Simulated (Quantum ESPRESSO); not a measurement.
Quick settings and what they miss: MgCd2 (P1, 6 atoms in the cell)

Self-consistent single point.

```
MgCd2
1.0
    3.12077     0.00000     0.00000
   -1.56038     2.70267     0.00000
    0.00000     0.00000    15.95918
Mg Cd
2 4
Cartesian
 -0.00314  -0.00752   2.64578
 -0.01100  -0.01433  13.33975
  0.00798  -0.00555   7.98738
  1.57278   0.92374   5.28934
  1.53540   0.90397  10.66925
  1.57915   0.90236  -0.03353
```

Method of the run: PBEsol, GBRV 1.5 ultrasoft (PBESOL) pseudopotentials (plane waves; Quantum ESPRESSO).

Base settings: ecutwfc = 40 Ry; ecutrho = 200 Ry; occupations = smearing; smearing = marzari-vanderbilt; degauss = 0.019992 Ry; potentials = {Mg: mg_pbesol_v1.4.uspp.F.UPF, Cd: cd_pbesol_v1.uspp.F.UPF}; K_POINTS = automatic 6 6 1 0 0 0; conv_thr = 1e-10 Ry; mixing_beta = 0.7.

Tight run (finer mesh or higher cutoff; not a proven limit): ecutwfc: 40 Ry → 56 Ry; ecutrho: 200 Ry → 280 Ry; conv_thr: 1e-10 Ry → 7.3e-11 Ry; K_POINTS: automatic 6 6 1 0 0 0 → automatic 9 9 2 0 0 0. It gave Fermi level (on the code's own zero) 9.12 eV; pressure -3.75 GPa; largest force (vector length) 0.103 eV/Å.

Quick runs, as changes from the base:
- A: ecutwfc: 40 Ry → 32 Ry; ecutrho: 200 Ry → 160 Ry; smearing: marzari-vanderbilt → methfessel-paxton; degauss: 0.019992 Ry → 0.036749 Ry; conv_thr: 1e-10 Ry → 7.3e-05 Ry; pseudopotentials: {Mg: mg_pbesol_v1.4.uspp.F.UPF, Cd: cd_pbesol_v1.uspp.F.UPF} → {Mg: mg_lda_v1.4.uspp.F.UPF, Cd: cd_lda_v1.uspp.F.UPF}; K_POINTS: automatic 6 6 1 0 0 0 → automatic 2 2 2 1 1 1 [LDA (PZ)]
- B: ecutwfc: 40 Ry → 28 Ry; ecutrho: 200 Ry → 140 Ry; smearing: marzari-vanderbilt → gaussian; degauss: 0.019992 Ry → 0.0099958 Ry; pseudopotentials: {Mg: mg_pbesol_v1.4.uspp.F.UPF, Cd: cd_pbesol_v1.uspp.F.UPF} → {Mg: mg_lda_v1.4.uspp.F.UPF, Cd: cd_lda_v1.uspp.F.UPF}; K_POINTS: automatic 6 6 1 0 0 0 → automatic 4 4 4 1 1 1 [LDA (PZ)]
- C: ecutwfc: 40 Ry → 24 Ry; ecutrho: 200 Ry → 120 Ry; smearing: marzari-vanderbilt → methfessel-paxton; degauss: 0.019992 Ry → 0.0099958 Ry; K_POINTS: automatic 6 6 1 0 0 0 → automatic 1 1 1 1 1 1
- D: ecutwfc: 40 Ry → 24 Ry; ecutrho: 200 Ry → 120 Ry; smearing: marzari-vanderbilt → methfessel-paxton; conv_thr: 1e-10 Ry → 7.3e-05 Ry; pseudopotentials: {Mg: mg_pbesol_v1.4.uspp.F.UPF, Cd: cd_pbesol_v1.uspp.F.UPF} → {Mg: mg_lda_v1.4.uspp.F.UPF, Cd: cd_lda_v1.uspp.F.UPF}; K_POINTS: automatic 6 6 1 0 0 0 → automatic 3 3 3 0 0 0 [LDA (PZ)]

Dashes: pressure of A, D, not trusted under this conv_thr with d or f elements; time of C, D, under 30 s.

† marks runs with another functional, U, potentials or spin treatment: their distance from the tight run is not a convergence error alone.

The count of work is k-points × plane waves × bands × iterations; it is no time. Core times come from one kind of shared machine and are given to one figure; runs under 30 s give none.

The starting cell comes from a database of computed structures (which also holds hypothetical and non-ambient phases and stackings), without a prior relaxation at this level. Its atoms were displaced at random from the sites of space group no. 187. Without a gap this mesh is coarse (it stands for a supercell whose shortest vector is 16 Å).

```csv
run,pressure less tight (GPa),largest miss in a force vector (eV/Å),count of work / tight,core time / tight (rough)
A†,–,0.157,0.036,0.05
B†,-7.43,0.082,0.42,0.3
C,-22.15,0.437,0.011,–
D†,–,0.299,0.025,–
```

Left out of this page: 1 run of the series outside the window shown, repeating another row's setting, or not comparable.
